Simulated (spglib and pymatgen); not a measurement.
Total pair distribution g(r) of the ideal crystal, all pairs weighted alike, broadened by a Gaussian of σ = 0.08 Å:

| r (Å) | g(r) |
|---|---|
| 2.0 | 0.00 |
| 2.1 | 0.02 |
| 2.2 | 0.37 |
| 2.3 | 1.92 |
| 2.4 | 3.87 |
| 2.5 | 4.04 |
| 2.6 | 2.64 |
| 2.7 | 1.42 |
| 2.8 | 0.59 |
| 2.9 | 0.91 |
| 3.0 | 1.31 |
| 3.1 | 1.03 |
| 3.2 | 0.58 |
| 3.3 | 0.16 |
| 3.4 | 0.05 |
| 3.5 | 0.15 |
| 3.6 | 0.20 |
| 3.7 | 0.11 |
| 3.8 | 0.29 |
| 3.9 | 0.98 |
| 4.0 | 1.80 |
| 4.1 | 2.34 |
| 4.2 | 1.55 |
| 4.3 | 0.53 |
| 4.4 | 0.46 |
| 4.5 | 1.19 |
| 4.6 | 1.62 |
| 4.7 | 1.54 |
| 4.8 | 1.28 |
| 4.9 | 1.26 |
| 5.0 | 1.22 |
| 5.1 | 1.03 |
| 5.2 | 0.79 |
| 5.3 | 0.57 |
| 5.4 | 0.78 |
| 5.5 | 0.91 |
| 5.6 | 0.63 |
| 5.7 | 0.40 |
| 5.8 | 0.33 |
| 5.9 | 0.72 |
| 6.0 | 1.46 |

Task: Which structure gives this pair distribution?
A) Ho5Ni19P12, P-62m (No. 189), a = b = 12.0511 Å, c = 3.7299 Å, α = β = 90.00°, γ = 120.00°
B) Ho2Ga3Ni, Cm (No. 8), a = 10.1122 Å, b = 4.2944 Å, c = 7.0277 Å, α = γ = 90.00°, β = 132.88°
C) HoCoNi, Imma (No. 74), a = 4.8209 Å, b = 5.0647 Å, c = 7.3290 Å, α = β = γ = 90.00°
D) Ho2Co12Ni5, P6₃/mmc (No. 194), a = b = 8.2934 Å, c = 8.0183 Å, α = β = 90.00°, γ = 120.00°

Result: D, Ho2Co12Ni5, P6₃/mmc (No. 194), a = b = 8.2934 Å, c = 8.0183 Å, α = β = 90.00°, γ = 120.00°

Other candidates: Ho5Ni19P12, DFT-relaxed, Materials Project mp-16375; HoCoNi, DFT-relaxed, Materials Project mp-1223910; Ho2Ga3Ni, DFT-relaxed, Materials Project mp-1224099.

Structure: Materials Project mp-1204922, relaxed with DFT. (spglib and pymatgen; tolerance 0.01 Å.)
